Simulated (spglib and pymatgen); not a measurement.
```yaml
crystal:
  lattice:
    - [4.24353, -2.96015, 0.00000]
    - [4.24353, 2.96015, 0.00000]
    - [-2.26837, 0.00000, 8.99341]
  atoms:
    - { symbol: Sr, position: [0.17680, 0.89500, 0.28120] }
    - { symbol: Sr, position: [0.89500, 0.17680, 0.78120] }
    - { symbol: H, position: [0.34000, 0.14200, 0.05690] }
    - { symbol: H, position: [0.14200, 0.34000, 0.55690] }
    - { symbol: H, position: [0.87780, 0.44120, 0.14580] }
    - { symbol: H, position: [0.44120, 0.87780, 0.64580] }
    - { symbol: H, position: [0.88410, 0.54850, 0.31390] }
    - { symbol: H, position: [0.54850, 0.88410, 0.81390] }
    - { symbol: H, position: [0.82090, 0.37130, 0.49850] }
    - { symbol: H, position: [0.37130, 0.82090, 0.99850] }
    - { symbol: O, position: [0.23420, 0.00820, 0.02010] }
    - { symbol: O, position: [0.00820, 0.23420, 0.52010] }
    - { symbol: O, position: [0.68100, 0.86400, 0.39590] }
    - { symbol: O, position: [0.86400, 0.68100, 0.89590] }
    - { symbol: O, position: [0.00250, 0.42870, 0.24000] }
    - { symbol: O, position: [0.42870, 0.00250, 0.74000] }
    - { symbol: O, position: [0.64280, 0.00280, 0.28090] }
    - { symbol: O, position: [0.00280, 0.64280, 0.78090] }
    - { symbol: O, position: [0.47670, 0.55530, 0.49610] }
    - { symbol: O, position: [0.55530, 0.47670, 0.99610] }
    - { symbol: O, position: [0.42250, 0.43970, 0.09660] }
    - { symbol: O, position: [0.43970, 0.42250, 0.59660] }
```

Task: Give the reciprocal lattice vectors (with 2π) and the volume of the Brillouin zone.

Result: rows in 1/Å:
```
 0.7403  -1.0613   0.1867
 0.7403   1.0613   0.1867
 0.0000   0.0000   0.6986
```

Zone volume 1.098 Å⁻³.

Task: How many irreducible k-points remain of a Γ-centred 10×10×6 mesh, with time reversal?

Result: 172 of 600.

The structure is the DFT-relaxed one (GGA, GGA+U or r2SCAN) of Materials Project entry mp-1179405. Analysis: spglib and pymatgen, 0.01 Å.
